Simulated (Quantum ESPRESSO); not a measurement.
# Al2Se2, 1 layer: a series in biaxial strain, part 3 of 8

Aim: how the results for Al2Se2, 1 layer change with biaxial strain.

Quantum ESPRESSO 7.5; plane-wave DFT, PBE, GBRV ultrasoft pseudopotentials.

So far. Step 2 (Relaxing cell and ions of the reference):  The last row is no step: it is a fresh SCF in the final cell with a new plane-wave basis, +0 meV from the row before. Step 3 (Relaxing the ions, -4 %): The relaxation lowers the energy by 11 meV an atom.

**4. SCF with pw.x, -4 %**

The self-consistent run of this member.

m0.scf.in reads:

```
&control
  prefix = 'm0.scf'
  outdir = './out'
  pseudo_dir = './pseudo'
  calculation = 'scf'
  tprnfor = .true.
/
&system
  ibrav = 0
  nat = 4
  ntyp = 2
  ecutwfc = 40
  ecutrho = 200
  occupations = 'smearing'
  smearing = 'fd'
  degauss = 0.002
  nbnd = 13
/
&electrons
  conv_thr = 1e-09
  mixing_beta = 0.4
  electron_maxstep = 120
  mixing_mode = 'plain'
/
ATOMIC_SPECIES
  Se  78.9710  se_pbe_v1.uspp.F.UPF
  Al  26.9815  al_pbe_v1.uspp.F.UPF
CELL_PARAMETERS angstrom
  3.62453193120000 0.00000000000000 0.00000000000000
  -1.81226596512000 3.13893672864000 0.00000000000000
  0.00000000000000 0.00000000000000 19.54041475200000
ATOMIC_POSITIONS crystal
  Se  0.333333333300 0.666666666700 0.370554742900
  Al  0.000000000000 0.000000000000 0.433796863300
  Al  0.000000000000 0.000000000000 0.566203136700
  Se  0.333333333300 0.666666666700 0.629445257100
K_POINTS automatic
  12 12 1 0 0 0
```

On the command line:

```sh
OMP_NUM_THREADS=1 mpirun -n 4 pw.x -nk 4 -in m0.scf.in > m0.scf.out
```

What it wrote:

```text
[banner, memory and clock lines left out]
Program PWSCF v.7.5 starts
[citation notice left out]

[...]
Message from routine setup:
[...]
bravais-lattice index     =            0
     lattice parameter (alat)  =       6.8494  a.u.
     unit-cell volume          =    1500.2543 (a.u.)^3
     number of atoms/cell      =            4
     number of atomic types    =            2
     number of electrons       =        18.00
     number of Kohn-Sham states=           13
     kinetic-energy cutoff     =      40.0000  Ry
     charge density cutoff     =     200.0000  Ry
     scf convergence threshold =      1.0E-09
     mixing beta               =       0.4000
     number of iterations used =            8  plain     mixing
     Exchange-correlation= SLA  PW   PBE  PBE
                           (   1   4   3   4   0   0   0)

[...]
PseudoPot. # 1 for Se read from file:
     ./pseudo/se_pbe_v1.uspp.F.UPF
     Pseudo is Ultrasoft + core correction, Zval =  6.0
     Generated by new atomic code, or converted to UPF format
     Using radial grid of  877 points,  6 beta functions with:
                l(1) =   0
                l(2) =   0
                l(3) =   1
                l(4) =   1
                l(5) =   2
                l(6) =   2
     Q(r) pseudized with  8 coefficients,  rinner =    1.300   1.300   1.300
                                                       1.300   1.300

     PseudoPot. # 2 for Al read from file:
     ./pseudo/al_pbe_v1.uspp.F.UPF
     Pseudo is Ultrasoft + core correction, Zval =  3.0
     Generated by new atomic code, or converted to UPF format
     Using radial grid of  893 points,  3 beta functions with:
                l(1) =   0
                l(2) =   1
                l(3) =   2
     Q(r) pseudized with  8 coefficients,  rinner =    0.900   0.900   0.900
                                                       0.900   0.900

     atomic species   valence    mass     pseudopotential
     Se                6.00    78.97100     Se( 1.00)
     Al                3.00    26.98150     Al( 1.00)

     12 Sym. Ops. (no inversion) found

[...]
number of k points=    19  Fermi-Dirac smearing, width (Ry)=  0.0020
[...]
Dense  grid:    71795 G-vectors     FFT dimensions: (  32,  32, 180)

     Smooth grid:    51239 G-vectors     FFT dimensions: (  27,  27, 150)

     Initial potential from superposition of free atoms

     starting charge      17.9949, renormalised to      18.0000

     negative rho (up, down):  1.613E-04 0.000E+00
     Starting wfcs are   16 randomized atomic wfcs

     per-process dynamical memory:    53.2 Mb

     Self-consistent Calculation

     iteration #  1     ecut=    40.00 Ry     beta= 0.40
     Davidson diagonalization with overlap
     ethr =  1.00E-02,  avg # of iterations =  2.9

     Threshold (ethr) on eigenvalues was too large:
     Diagonalizing with lowered threshold

     Davidson diagonalization with overlap
     ethr =  5.10E-04,  avg # of iterations =  1.7

     negative rho (up, down):  2.207E-04 0.000E+00

     total energy              =    -100.81738005 Ry
     estimated scf accuracy    <       0.09454187 Ry

     iteration #  2     ecut=    40.00 Ry     beta= 0.40
[...]
negative rho (up, down):  2.675E-04 0.000E+00

[...]
total energy              =    -100.81950866 Ry
     estimated scf accuracy    <       0.02163502 Ry

     iteration #  3     ecut=    40.00 Ry     beta= 0.40
[...]
negative rho (up, down):  2.878E-04 0.000E+00

[...]
total energy              =    -100.82091217 Ry
     estimated scf accuracy    <       0.00893011 Ry

     iteration #  4     ecut=    40.00 Ry     beta= 0.40
[...]
negative rho (up, down):  3.009E-04 0.000E+00

[...]
total energy              =    -100.82192866 Ry
     estimated scf accuracy    <       0.00081424 Ry

     iteration #  5     ecut=    40.00 Ry     beta= 0.40
[...]
negative rho (up, down):  3.075E-04 0.000E+00

[...]
total energy              =    -100.82200036 Ry
     estimated scf accuracy    <       0.00003737 Ry

     iteration #  6     ecut=    40.00 Ry     beta= 0.40
[...]
negative rho (up, down):  3.111E-04 0.000E+00

[...]
total energy              =    -100.82204783 Ry
     estimated scf accuracy    <       0.00000706 Ry

     iteration #  7     ecut=    40.00 Ry     beta= 0.40
[...]
negative rho (up, down):  3.136E-04 0.000E+00

[...]
total energy              =    -100.82204896 Ry
     estimated scf accuracy    <       0.00000023 Ry

     iteration #  8     ecut=    40.00 Ry     beta= 0.40
[...]
negative rho (up, down):  3.152E-04 0.000E+00

[...]
total energy              =    -100.82204916 Ry
     estimated scf accuracy    <       0.00000009 Ry

     iteration #  9     ecut=    40.00 Ry     beta= 0.40
[...]
negative rho (up, down):  3.162E-04 0.000E+00

[...]
total energy              =    -100.82204918 Ry
     estimated scf accuracy    <          2.4E-09 Ry

     iteration # 10     ecut=    40.00 Ry     beta= 0.40
[...]
negative rho (up, down):  3.177E-04 0.000E+00

[...]
End of self-consistent calculation

          k = 0.0000 0.0000 0.0000 (  6351 PWs)   bands (ev):

   -14.7821 -14.6999  -7.0014  -4.9086  -1.9296  -1.8055  -1.8055  -1.7502
    -1.7502   1.9226   2.7650   4.1413   4.1414

          k = 0.0000 0.0962 0.0000 (  6352 PWs)   bands (ev):

   -14.7182 -14.6377  -6.9321  -4.8558  -2.4033  -2.2993  -1.9240  -1.8620
    -1.8161   2.2998   3.1694   3.6827   4.0004

[...]
the Fermi energy is    -0.4359 ev

!    total energy              =    -100.82204920 Ry
     estimated scf accuracy    <          1.9E-10 Ry
     smearing contrib. (-TS)   =      -0.00000000 Ry
     internal energy E=F+TS    =    -100.82204920 Ry

     The total energy is F=E-TS. E is the sum of the following terms:
     one-electron contribution =    -216.33945521 Ry
     hartree contribution      =     112.51298342 Ry
     xc contribution           =     -68.03306716 Ry
     ewald contribution        =      71.03748975 Ry

     convergence has been achieved in  10 iterations

     negative rho (up, down):  3.177E-04 0.000E+00

     Forces acting on atoms (cartesian axes, Ry/au):

     atom    1 type  1   force =     0.00000000    0.00000000    0.00018566
     atom    2 type  2   force =     0.00000000   -0.00000000   -0.00015805
     atom    3 type  2   force =    -0.00000000   -0.00000000    0.00015805
     atom    4 type  1   force =     0.00000000    0.00000000   -0.00018566

     Total force =     0.000345     Total SCF correction =     0.000027

[...]
```

It took 13 s on 4 MPI ranks of Arm Neoverse V1, shared host; peak memory 0.4 GiB; 53 s of CPU time.

This step gave:

| Item | Value |
| --- | --- |
| free energy | -1371.7539 eV |
| Fermi energy | -0.4359 eV |
| valence top, on the run's zero | -1.683 eV |
| conduction bottom, on the run's zero | 0.4021 eV |
| gap by band count | 2.085 eV |

**5. Electrostatic potential, -4 %**

plot_num = 11 writes the bare and Hartree potential, from which vacuum levels or, in a crystal, the mean potential are read.

m0.pot.in reads:

```
&inputpp
  prefix = 'm0.scf'
  outdir = './out'
  filplot = 'm0.pot.dat'
  plot_num = 11
/
```

On the command line:

```sh
OMP_NUM_THREADS=1 mpirun -n 4 pp.x -in m0.pot.in > m0.pot.out
```

What it wrote:

```text
[banner, memory and clock lines left out]
Program POST-PROC v.7.5 starts

          URL

     ./out/m0.scf.save/

     IMPORTANT: XC functional enforced from input :
     Exchange-correlation= PBE
                           (   1   4   3   4   0   0   0)
     Any further DFT definition will be discarded
     Please, verify this is what you really want

     negative rho (up, down):  3.177E-04 0.000E+00

     Calling punch_plot, plot_num =  11
     Writing data to file  m0.pot.dat
     Message from routine chdens:
     namelist plot not found or invalid, exiting
```

Run time: 0.93 s. Hardware: 4 MPI ranks; peak memory 0.09 GiB.

Read from the output:

- slope of the potential above: 1.02e-6 eV/Å
- upper vacuum line continued to the top atoms, over the valence top: 6.025 eV
- slope of the potential below: -5.69e-5 eV/Å
- lower vacuum line continued to the bottom atoms, over the valence top: 6.025 eV
- vacuum level at the upper face over the valence top of the mesh: 6.025 eV
- vacuum level at the lower face over the valence top of the mesh: 6.025 eV

Electrostatic potential energy of an electron; zero at the highest filled level of the SCF mesh. Potential energy, planar mean against z:

```
z (Å)  potential energy, planar mean (eV)
    0                                6.02
    1                                6.02
    2                                6.03
    3                                6.02
    4                                6.02
    5                                5.97
    6                                4.88
    7                               -9.76
    8                               -6.41
    9                               -2.38
   10                                2.73
   11                               -7.09
   12                               -10.8
   13                               0.320
   14                                5.74
   15                                6.01
   16                                6.02
   17                                6.02
   18                                6.03
   19                                6.03
```

(Part 3 of 8 ends here.)

[Logs are printed without paths, hosts, clocks, repeated set-up lines and the standing remarks that a program may print on its own settings, such as how far it seeks lower states.]

[Hosts, paths, dates, database ids (printed as entryN), source tags and the programs' standing remarks are cut or masked in the printed files.]

[Maps of the electrostatic potential energy from the unnamed code leave out the sawtooth potential of an applied field or a dipole correction, so their vacuum need not be flat; planar profiles and work functions include it.]
